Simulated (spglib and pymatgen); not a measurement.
An unreduced description of a crystal follows.

```cif
data_Cl8Cu2Rb4
_chemical_formula_sum 'Cl8 Cu2 Rb4'
_space_group_name_H-M_alt 'P 1'
_space_group_IT_number 1
_cell_length_a 7.13631
_cell_length_b 7.14771
_cell_length_c 8.61040
_cell_angle_alpha 90.000
_cell_angle_beta 114.482
_cell_angle_gamma 90.000
loop_
_space_group_symop_operation_xyz
  'x, y, z'
loop_
_atom_site_label
_atom_site_type_symbol
_atom_site_fract_x
_atom_site_fract_y
_atom_site_fract_z
_atom_site_occupancy
Cl1 Cl 0.94346 0.87183 0.99040 1
Cl2 Cl 0.74436 0.37183 0.59220 1
Cl3 Cl 0.86828 0.09676 0.29130 1
Cl4 Cl 0.24436 0.87183 0.59220 1
Cl5 Cl 0.44346 0.37183 0.99040 1
Cl6 Cl 0.36828 0.14690 0.29130 1
Cl7 Cl 0.81954 0.59676 0.29130 1
Cl8 Cl 0.31954 0.64690 0.29130 1
Cu1 Cu 0.09391 0.87183 0.29130 1
Cu2 Cu 0.59391 0.37183 0.29130 1
Rb1 Rb 0.73295 0.87183 0.56938 1
Rb2 Rb 0.23295 0.37183 0.56938 1
Rb3 Rb 0.45487 0.87183 0.01322 1
Rb4 Rb 0.95487 0.37183 0.01322 1
```

Determine the space group and list the independent atoms.

Orthorhombic, point group mmm, Pearson symbol oS28; the primitive cell holds 14 atoms. Sites, in one of the equivalent choices of origin:

Space group Cmce (No. 64); a = 15.6726 Å, b = 7.1363 Å, c = 7.1477 Å, α = β = γ = 90.00°

| atom | site | symmetry | x | y | z |
|---|---|---|---|---|---|
| Rb | 8d | 2.. | 0.3610 | 0.0000 | 0.0000 |
| Cu | 4a | 2/m.. | 0.0000 | 0.0000 | 0.0000 |
| Cl | 8d | 2.. | 0.1504 | 0.0000 | 0.0000 |
| Cl | 8f | m.. | 0.0000 | 0.2256 | 0.2249 |

Coordinates from mp-23508 of the Materials Project (computed, not measured). By spglib and pymatgen, symprec 0.01 Å.
